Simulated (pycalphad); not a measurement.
Effect of Al content in Zr-Al

All values are pycalphad results on the COST 507 light-alloy database (1999) (1 atm), not direct measurements. The database dates from 1999; later assessments differ in places, in temperatures and in the compounds included. Phase fractions are per mole of atoms. Diffusion is slow at the low end, where real alloys seldom reach equilibrium.

**Question.** One of these alloys has its liquidus at 1645 °C, its solidus at 1491 °C, and holds ALZR3 0.51, hcp 0.49 at 557 °C. Which?
A) Zr-72.36Al (wt.%)
B) Zr-11.23Al (wt.%)
C) Zr-4.95Al (wt.%)
D) Zr-30.64Al (wt.%)

**Answer.** C, Zr-4.95Al (wt.%). The others: Zr-11.23Al (wt.%), liquidus 1378, solidus 1376; Zr-30.64Al (wt.%), liquidus 1605, solidus 1492; Zr-72.36Al (wt.%), liquidus 1488, solidus 661

Database names, with the compositions (at.%) that they take in these runs: ALZR3: Zr 75 Al 25.
